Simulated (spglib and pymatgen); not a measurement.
CsPdCl$_{3}$ in Ibam

Space group Ibam (No. 72); a = 10.633 Å, b = 13.801 Å, c = 8.675 Å, α = 90.00°, β = 90.00°, γ = 90.00°

| atom | site | symmetry | x | y | z |
|---|---|---|---|---|---|
| Cs | 8g | .2. | 0.0000 | 0.3240 | 0.2500 |
| Pd | 8j | ..m | 0.1456 | 0.0519 | 0.5000 |
| Cl | 8j | ..m | 0.0625 | 0.1050 | 0.0000 |
| Cl | 8j | ..m | 0.3474 | 0.0044 | 0.0000 |
| Cl | 8j | ..m | 0.2815 | 0.2919 | 0.0000 |

Expand the sites to the full conventional cell.

40 atoms, in fractional coordinates:

| atom | x | y | z |
|---|---|---|---|
| Cs | 0.0000 | 0.3240 | 0.2500 |
| Cs | 0.0000 | 0.3240 | 0.7500 |
| Cs | 0.0000 | 0.6760 | 0.2500 |
| Cs | 0.0000 | 0.6760 | 0.7500 |
| Cs | 0.5000 | 0.1760 | 0.2500 |
| Cs | 0.5000 | 0.1760 | 0.7500 |
| Cs | 0.5000 | 0.8240 | 0.2500 |
| Cs | 0.5000 | 0.8240 | 0.7500 |
| Pd | 0.1456 | 0.0519 | 0.5000 |
| Pd | 0.1456 | 0.9481 | 0.0000 |
| Pd | 0.3544 | 0.4481 | 0.0000 |
| Pd | 0.3544 | 0.5519 | 0.5000 |
| Pd | 0.6456 | 0.4481 | 0.5000 |
| Pd | 0.6456 | 0.5519 | 0.0000 |
| Pd | 0.8544 | 0.0519 | 0.0000 |
| Pd | 0.8544 | 0.9481 | 0.5000 |
| Cl | 0.0625 | 0.1050 | 0.0000 |
| Cl | 0.0625 | 0.8950 | 0.5000 |
| Cl | 0.4375 | 0.3950 | 0.5000 |
| Cl | 0.4375 | 0.6050 | 0.0000 |
| Cl | 0.5625 | 0.3950 | 0.0000 |
| Cl | 0.5625 | 0.6050 | 0.5000 |
| Cl | 0.9375 | 0.1050 | 0.5000 |
| Cl | 0.9375 | 0.8950 | 0.0000 |
| Cl | 0.1526 | 0.4956 | 0.5000 |
| Cl | 0.1526 | 0.5044 | 0.0000 |
| Cl | 0.3474 | 0.0044 | 0.0000 |
| Cl | 0.3474 | 0.9956 | 0.5000 |
| Cl | 0.6526 | 0.0044 | 0.5000 |
| Cl | 0.6526 | 0.9956 | 0.0000 |
| Cl | 0.8474 | 0.4956 | 0.0000 |
| Cl | 0.8474 | 0.5044 | 0.5000 |
| Cl | 0.2185 | 0.2081 | 0.5000 |
| Cl | 0.2185 | 0.7919 | 0.0000 |
| Cl | 0.2815 | 0.2919 | 0.0000 |
| Cl | 0.2815 | 0.7081 | 0.5000 |
| Cl | 0.7185 | 0.2919 | 0.5000 |
| Cl | 0.7185 | 0.7081 | 0.0000 |
| Cl | 0.7815 | 0.2081 | 0.0000 |
| Cl | 0.7815 | 0.7919 | 0.5000 |

Coordinates from mp-29882 of the Materials Project (computed, not measured). Worked out with spglib and pymatgen to 0.01 Å.
